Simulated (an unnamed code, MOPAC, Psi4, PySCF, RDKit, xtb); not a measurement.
Pair of molecules: CHN (SMILES C#N) (first 3 atoms) with AsH3 (SMILES [AsH3]); geometry from B3LYP-D3(BJ)/def2-TZVP, rigid monomers moved along the line of their centres of mass till N2···As4 is 4.75 Å.
(charge 0, multiplicity 1):
```xyz
7

C      0.6796     0.2139    -0.3960
N      1.2349     0.0147     0.5863
H      0.1602     0.3996    -1.3091
As    -0.4746    -0.1538     5.0165
H      0.7483     0.7486     5.1046
H      0.3809    -1.4057     4.8816
H     -0.5543    -0.2975     6.5362
```

| level | interaction energy (meV) | minus MP2/CBS(aug-cc-pVDZ, aug-cc-pVTZ) + ΔCCSD(T)/aug-cc-pVDZ | cost |
|---|---|---|---|
| UFF | -7.7 | 10.9 | - |
| GFN-FF | -17.9 | 0.8 | - |
| AM1 | -5.9 | 12.8 | - |
| PM3 | 9.8 | 28.5 | - |
| PM6 | -6.1 | 12.5 | - |
| PM7 | -7.4 | 11.3 | - |
| GFN1-xTB | -15.4 | 3.3 | - |
| GFN2-xTB | -21.3 | -2.6 | - |
| HF/STO-3G (no counterpoise) | -8.2 | 10.5 | - |
| HF/3-21G (no counterpoise) | -17.6 | 1.1 | - |
| HF/6-31G* (no counterpoise) | -17.0 | 1.7 | - |
| HF/aug-cc-pVDZ | -11.4 | 7.3 | - |
| HF/aug-cc-pVTZ | -11.4 | 7.2 | - |
| PBE/def2-TZVPPD | -12.7 | 6.0 | ×1 |
| PBE-D3(BJ)/def2-TZVPPD | -20.7 | -2.0 | ×1 |
| BP86/6-31G* (no counterpoise) | -11.9 | 6.7 | - |
| r2SCAN/def2-TZVPPD | -12.3 | 6.3 | ×2 |
| r2SCAN-D3(BJ)/def2-TZVPPD | -18.1 | 0.5 | ×2 |
| r2SCAN-D4/def2-TZVPPD | -17.5 | 1.2 | ×2 |
| B3LYP/3-21G (no counterpoise) | -14.9 | 3.8 | - |
| B3LYP/6-31G* (no counterpoise) | -16.2 | 2.5 | - |
| B3LYP-D3(BJ)/def2-TZVPPD | -17.3 | 1.4 | ×2 |
| B3LYP-D4/def2-TZVPPD | -15.5 | 3.1 | ×2 |
| PBE0/def2-TZVPPD | -11.8 | 6.9 | ×1 |
| PBE0-D3(BJ)/def2-TZVPPD | -20.6 | -1.9 | ×1 |
| PBE0-D4/def2-TZVPPD | -19.8 | -1.1 | ×1 |
| M06-2X/6-31G* (no counterpoise) | -22.5 | -3.8 | - |
| wB97X-V/def2-TZVPPD | -18.2 | 0.5 | ×3 |
| wB97M-V/def2-TZVPPD | -18.0 | 0.7 | ×4 |
| MP2/6-31G* | -15.5 | 3.1 | - |
| MP2/6-31G* (no counterpoise) | -23.9 | -5.2 | - |
| MP2/aug-cc-pVDZ | -20.1 | -1.4 | - |
| MP2/aug-cc-pVTZ | -20.4 | -1.7 | ×3 |
| MP2/CBS(aug-cc-pVDZ, aug-cc-pVTZ) | -20.5 | -1.8 | - |
| SCS-MP2/aug-cc-pVDZ | -17.9 | 0.8 | - |
| SCS-MP2/aug-cc-pVTZ | -18.1 | 0.6 | - |
| CCSD/aug-cc-pVDZ | -17.1 | 1.5 | - |
| CCSD(T)/aug-cc-pVDZ | -18.3 | 0.4 | ×4 |
| MP2/CBS(aug-cc-pVDZ, aug-cc-pVTZ) + ΔCCSD(T)/aug-cc-pVDZ | -18.7 | 0.0 | ×7 |
| SAPT0/aug-cc-pVDZ | -21.8 | -3.1 | - |

 The comparison column counts from a level with limits of its own.

The rows run from -23.9 (MP2/6-31G* (no counterpoise)) to 9.8 meV (PM3). In aug-cc-pVDZ the value moves HF -11.4, MP2 -20.1, CCSD -17.1, CCSD(T) -18.3, a shift of -6.9 from HF to CCSD(T). From aug-cc-pVDZ to aug-cc-pVTZ MP2 changes by -0.3. The dispersion term adds -8.0 in PBE-D3(BJ), -5.8 in r2SCAN-D3(BJ), -5.2 in r2SCAN-D4. The 5 functionals in def2-TZVPPD without D3 or D4 span 6.4, from wB97X-V to PBE0.

Monomers are frozen at their geometry in the pair; levels with a basis set take the counterpoise correction. Rows marked so take none. RDKit's UFF carries no charges.

Cores are frozen in the correlated methods. Filled d and f shells under p-block atoms count as core. CBS(a, b) extrapolates the correlation energy as X⁻³ and adds the Hartree–Fock energy of set b. Rows in 3-21G, 6-31G*, STO-3G carry no dispersion term and start afresh at each structure (6-31G* with six Cartesian d functions); the Pople sets are all-electron and without relativity. MP2/6-31G* freezes PySCF's default core, which leaves 3d correlated. The state reached by AM1, PM3, PM6, PM7 isn't checked; PM7 holds dispersion and hydrogen-bond terms.

Codes used: the unnamed code with Gaussian orbitals; MOPAC for AM1, PM3, PM6, PM7 (differences of heats of formation); Psi4 for SAPT; PySCF for 3-21G rows, 6-31G* rows, STO-3G rows, the dispersion terms; RDKit for the force fields; xtb for the GFN methods. Values without a source in brackets are computed.

Costs are rough ratios of core time to PBE/def2-TZVPPD (about 8 s over the structures, on one shared machine); a dash marks a level with no comparable run of its own.
